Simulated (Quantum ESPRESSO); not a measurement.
**Ga in AlP: quadrupolar couplings**

Host, cell and atoms relaxed with PBE and no dispersion term (field gradients by the PAW reconstruction of the field gradient on a scalar-relativistic PBE ground state (a modified build of Quantum ESPRESSO, JTH datasets), 20 Ha, k-mesh 4×4×4 through Γ):

| site | site symmetry | Vzz (a.u.) | η_Q | ∣C_Q∣ (MHz) |
|---|---|---|---|---|
| Al (atoms 1, 3, 5, 7) | -43m | 0 | – | 0 (²⁷Al) |
| P (atoms 2, 4, 6, 8) | -43m | 0 | – | – |

Its cell: a = 5.5073 Å, b = 5.5073 Å, c = 5.5073 Å, α = 90.00°, β = 90.00°, γ = 90.00°.

Changed cell (atom 1 is the new one; 20 Ha, k-mesh 4×4×4 through Γ):

```xyz
8
Lattice="5.5081 0.0000 0.0000 0.0000 5.5081 0.0000 0.0000 0.0000 5.5081" Properties=species:S:1:pos:R:3 pbc="T T T"
Ga     0.0000     0.0000     0.0000
P      1.3803     1.3803     1.3803
Al     0.0000     2.7541     2.7541
P      1.3803     4.1279     4.1279
Al     2.7541     0.0000     2.7541
P      4.1279     1.3803     4.1279
Al     2.7541     2.7541     0.0000
P      4.1279     4.1279     1.3803
```
The cell was made here from a computed Materials Project entry: one of 4 Al replaced by Ga, cell and atoms relaxed (PBE without dispersion, pw.x of Quantum ESPRESSO, symmetry kept). The parent is AlP in F-43m. The swapped cell is a model, not a known phase. Stability against distortions was not tested.

Quadrupole moments taken as inputs (sizes, barn, from the tables of PySCF and pymatgen): ²⁷Al 0.1466, ⁶⁹Ga 0.171.

Convention: |Vzz| is the largest principal value, η_Q = (Vxx − Vyy)/Vzz, |C_Q| = |eQVzz/h|. Cores are frozen. P had no test against all-electron runs.

Task: What do the sites of the changed cell show?

Result: 
```tsv
site	distance to atom 1 (Å)	Vzz (a.u.)	η_Q	∣C_Q∣ (MHz)
Ga (atom 1)	–	0	–	0
P (atoms 2, 4, 6, 8)	2.39	0.215	0.00	–
Al (atoms 3, 5, 7)	3.89	under 0.02	–	under 0.69
```
The swap repeats in every cell, so this is an ordered compound and not a dilute impurity.
